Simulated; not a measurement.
Isomers of C4H10O, B3LYP-D3(BJ)/def2-TZVP minima from an xTB search, which can miss the lowest.
Isomer 1, SMILES CC(C)(C)O (charge 0, multiplicity 1):
```xyz
15

C      1.13546    -0.81576    -0.37654
C      0.05116     0.08348     0.21757
C      0.04925     1.44981    -0.45607
C     -1.32274    -0.57866     0.11134
O      0.35117     0.35054     1.59968
H      2.11485    -0.34988    -0.26295
H      1.15456    -1.78422     0.13050
H      0.95801    -0.99944    -1.43800
H     -0.70176     2.09429     0.00188
H     -0.17346     1.35487    -1.51972
H      1.02372     1.92631    -0.34443
H     -2.08308     0.05622     0.56740
H     -1.32705    -1.54347     0.62561
H     -1.59601    -0.75587    -0.93070
H      0.36594    -0.48821     2.07442
```
Isomer 2, SMILES CCCCO (charge 0, multiplicity 1):
```xyz
15

C      2.0872     0.1457    -0.2680
C      0.7028     0.4321     0.3055
C     -0.3411    -0.5975    -0.1195
C     -1.7418    -0.3024     0.3992
O     -2.2679     0.9359    -0.0733
H      2.8149     0.8921     0.0552
H      2.0688     0.1518    -1.3608
H      2.4526    -0.8344     0.0489
H      0.7543     0.4539     1.3990
H      0.3692     1.4253    -0.0027
H     -0.0463    -1.5928     0.2318
H     -0.3722    -0.6610    -1.2149
H     -2.4181    -1.1280     0.1458
H     -1.7290    -0.2114     1.4873
H     -2.3336     0.8908    -1.0335
```

Correlated levels freeze the cores. MP2 and its Hartree–Fock in cc-pVQZ are density fitted.

Codes used: the program with Gaussian orbitals.

The energy of isomer 2 above isomer 1 is E(isomer 2) − E(isomer 1). Total energies (hartree):

| level | isomer 2 | isomer 1 |
|---|---|---|
| HF/cc-pVTZ | -232.2373738 | -232.2454938 |
| MP2/cc-pVTZ | -233.1882487 | -233.2010024 |
| HF/cc-pVQZ | -232.2535856 | -232.2616936 |
| MP2/cc-pVQZ | -233.2670397 | -233.2800502 |
| CCSD(T)/cc-pVTZ | -233.2748996 | -233.2867016 |

**Question.** Work out the energy of isomer 2 above isomer 1 at the basis-set limit: extrapolate the MP2 correlation part as X⁻³, take Hartree–Fock from the larger set, and add the CCSD(T) − MP2 difference of cc-pVTZ.

**Answer.** 
1. Differences (1 hartree = 627.509 kcal/mol): HF/cc-pVTZ 5.095; MP2/cc-pVTZ 8.003; HF/cc-pVQZ 5.088; MP2/cc-pVQZ 8.164; CCSD(T)/cc-pVTZ 7.406.
2. Correlation parts, MP2 less HF: 2.908 in cc-pVTZ (X = 3), 3.076 in cc-pVQZ (X = 4).
3. Limit (4³·(3.076) − 3³·(2.908))/(4³ − 3³) = 3.199; with HF/cc-pVQZ it gives 8.287.
4. CCSD(T) less MP2 in cc-pVTZ: -0.597.
Result: 7.69 kcal/mol, against 8.00 at MP2/cc-pVTZ. It is an estimate of this method's limit, not of the exact value.
